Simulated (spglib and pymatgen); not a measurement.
## YMg$_{3}$ structure problem

An unreduced description of a crystal follows.

```
CELL_PARAMETERS angstrom
      6.68493     0.00000     0.00000
     -3.34246     5.78932     0.00000
      6.68493     0.00000     5.16703
ATOMIC_POSITIONS crystal
  Mg 0.08515 0.01698 0.05672
  Mg 0.74777 0.34221 0.55672
  Mg 0.25992 0.34221 0.55672
  Mg 0.08515 0.50483 0.05672
  Mg 0.59731 0.01698 0.05672
  Mg 0.25992 0.85436 0.55672
  Y  0.75587 0.84626 0.55672
  Y  0.58920 0.51293 0.05672
```

Problem. Find the space group, the conventional cell and the occupied Wyckoff positions.

Solution. Hexagonal, point group 6/mmm, Pearson symbol hP8; the primitive cell holds 8 atoms. Sites, in one of the equivalent choices of origin:

Space group P6₃/mmc (No. 194); a = 6.6849 Å, b = 6.6849 Å, c = 5.1670 Å, α = 90.00°, β = 90.00°, γ = 120.00°

| atom | site | symmetry | x | y | z |
|---|---|---|---|---|---|
| Y | 2d | -6m2 | 0.6667 | 0.3333 | 0.2500 |
| Mg | 6h | mm2 | 0.1626 | 0.3252 | 0.2500 |

Structure: Materials Project mp-971794, relaxed with DFT. Analysis: spglib and pymatgen, 0.01 Å.
